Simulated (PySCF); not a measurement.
Gas-phase reaction: Al₂O₂ + 6 OH → 2 AlH₃ + 4 O₂

Method: PySCF energies (xtb for GFN2) plus ideal-gas RRHO corrections (1 bar). S°(298 K) at PBE0/def2-TZVP differs from the NASA 1993 table for Al₂O₂ (-11 J/mol/K); whether the harmonic model or the table's entry is off was not settled. † marks an energy on the PBE0/def2-TZVP geometry and frequencies; other levels use their own. CCSD(T) freezes the core. Open shells (unrestricted): OH (multiplicity 2, electronic degeneracy 4), O₂ (multiplicity 3); the rest are closed-shell singlets. GFN2 has no spin-polarisation term. Spin-orbit splitting is ignored; it lowers the true energy and changes the entropy of OH. B3LYP is the form with VWN-RPA correlation. AlH₃: computed as isolated molecules; such fragments, hydroxides, amides, oligomers or adducts are transient or little studied in the gas. CCSD(T) isn't extrapolated to the basis-set limit; its ΔH°(298 K) is 264.4 kJ in def2-SVP and 401.2 kJ in def2-TZVPP. The harmonic model lacks anharmonicity and excited electronic states, which grow with temperature; levels with a mode under 35 cm⁻¹ are left out. Strong static correlation: Al₂O₂. Warning, large T1 diagnostic: Al₂O₂ (CCSD(T)/def2-SVP†).

ΔH° and ΔS° at 298 K: B3LYP/def2-TZVP† 278 kJ, -140 J/K; CCSD(T)/def2-SVP† 264 kJ, -140 J/K; GFN2-xTB 314 kJ, -141 J/K; PBE0/def2-TZVP 257 kJ, -140 J/K.

Task: With the heat capacities included, give log10 K (1 bar) at 600, 800, 1200, 1600, 2500 K from B3LYP/def2-TZVP†, CCSD(T)/def2-SVP†, GFN2-xTB, PBE0/def2-TZVP.

Result: 
| T (K) | B3LYP/def2-TZVP† | CCSD(T)/def2-SVP† | GFN2-xTB | PBE0/def2-TZVP |
|---|---|---|---|---|
| 600 | -31.7 | -30.6 | -35.0 | -29.9 |
| 800 | -25.8 | -25.0 | -28.3 | -24.5 |
| 1200 | -19.9 | -19.3 | -21.5 | -19.0 |
| 1600 | -16.9 | -16.4 | -18.1 | -16.2 |
| 2500 | -13.4 | -13.1 | -14.2 | -13.0 |
